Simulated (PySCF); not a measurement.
Gas-phase reaction: 2 SnHCl + 2 OH → Sn(OH)₂ + SnH₂Cl₂

Method: PySCF energies (xtb for GFN2) plus ideal-gas RRHO corrections (1 bar). † marks an energy on the PBE0/def2-TZVP geometry and frequencies; other levels use their own. MP2 freezes the core. Open shells (unrestricted): OH (multiplicity 2, electronic degeneracy 4); the rest are closed-shell singlets. GFN2 has no spin-polarisation term. Spin-orbit splitting is ignored; it lowers the true energy and changes the entropy of OH. Sn: scalar-relativistic def2 core potential, no spin-orbit coupling. SnHCl, Sn(OH)₂, SnH₂Cl₂: computed as isolated molecules; such fragments, hydroxides, amides, oligomers or adducts are transient or little studied in the gas. MP2 isn't extrapolated to the basis-set limit; its ΔH°(298 K) is -692.8 kJ in def2-SVP and -731.6 kJ in def2-TZVPP. The harmonic model lacks anharmonicity and excited electronic states, which grow with temperature; levels with a mode under 35 cm⁻¹ are left out. Internal rotation in Sn(OH)₂ is treated as a harmonic vibration of one conformer, which makes the entropy rough. Soft modes under 120 cm⁻¹ make the harmonic entropy rough for SnH₂Cl₂.

ΔH° and ΔS° at 298 K: GFN2-xTB -711 kJ, -293 J/K; MP2/def2-SVP† -693 kJ, -306 J/K; MP2/def2-TZVPP† -732 kJ, -306 J/K.

Task: With the heat capacities included, give log10 K (1 bar) at 600, 1200, 1400, 2000, 2500 K from GFN2-xTB, MP2/def2-SVP†, MP2/def2-TZVPP†.

Result: 
```json
[
 {"T (K)": "600", "GFN2-xTB": "46.7", "MP2/def2-SVP†": "44.4", "MP2/def2-TZVPP†": "47.7"},
 {"T (K)": "1200", "GFN2-xTB": "16.1", "MP2/def2-SVP†": "14.5", "MP2/def2-TZVPP†": "16.2"},
 {"T (K)": "1400", "GFN2-xTB": "11.8", "MP2/def2-SVP†": "10.3", "MP2/def2-TZVPP†": "11.7"},
 {"T (K)": "2000", "GFN2-xTB": "4.1", "MP2/def2-SVP†": "2.8", "MP2/def2-TZVPP†": "3.8"},
 {"T (K)": "2500", "GFN2-xTB": "0.6", "MP2/def2-SVP†": "-0.7", "MP2/def2-TZVPP†": "0.2"}
]
```
